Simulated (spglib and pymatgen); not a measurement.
NaTlSe2: a form to analyse

A powder of NaTlSe₂ is tetragonal.

Simulated powder pattern, Cu Kα, λ = 1.54184 Å (kinematic, ideal powder, no thermal factors, no anomalous dispersion; the 18 strongest lines at most, above 1 %, up to 2θ = 90°):

```csv
2θ (°),I/Imax (%)
15.94,100
22.61,14
28.36,29
30.01,26
32.19,44
34.16,92
36.12,10
41.36,11
44.59,43
49.15,14
49.50,12
51.88,9.1
52.00,13
53.35,12
58.67,17
62.38,13
75.47,17
82.20,12
```

Problem. Assign Miller indices and find the cell.

Solution. Centring I, a = 7.865 Å, b = 7.865 Å, c = 7.050 Å, α = 90.00°, β = 90.00°, γ = 90.00°. Lines: 15.94° (110), 22.61° (200), 28.36° (211), 30.01° (112), 32.19° (220), 34.16° (202), 36.12° (310), 41.36° (222), 44.59° (312), 49.15° (330), 49.50° (411), 51.88° (004), 52.00° (420), 53.35° (402), 58.67° (422), 62.38° (224), 75.47° (532), 82.20° (622). The structure behind the pattern has space group I4/mcm (No. 140); the lines alone need not fix it.

Coordinates from mp-1209957 of the Materials Project (computed, not measured). (spglib and pymatgen; tolerance 0.01 Å.)
